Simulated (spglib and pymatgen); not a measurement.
## NaFeN in P6₃mc

Space group P6₃mc (No. 186); a = b = 2.979 Å, c = 9.678 Å, α = β = 90.00°, γ = 120.00°

```
atom  site  symmetry       x       y       z
----  ----  --------  ------  ------  ------
Na      2b       3m.  0.3333  0.6667  0.2607
Fe      2a       3m.  0.0000  0.0000  0.0182
N       2b       3m.  0.6667  0.3333  0.0658
```

The cell is strained by -3 % along [110]; perpendicular directions and fractional coordinates are kept.

Give the symmetry of the changed crystal and its independent sites.

Orthorhombic, point group mm2 (order 4, from 12), Pearson symbol oS12. Sites in one of the equivalent settings:

Space group Cmc2₁ (No. 36); a = 2.890 Å, b = 5.160 Å, c = 9.678 Å, α = β = γ = 90.00°

| atom | site | symmetry | x | y | z |
|---|---|---|---|---|---|
| Na | 4a | m.. | 0.0000 | 0.3333 | 0.2393 |
| Fe | 4a | m.. | 0.0000 | 0.0000 | 0.4818 |
| N | 4a | m.. | 0.0000 | 0.6667 | 0.4342 |

Structure: Materials Project mp-1245896, relaxed with DFT. By spglib and pymatgen, symprec 0.01 Å.
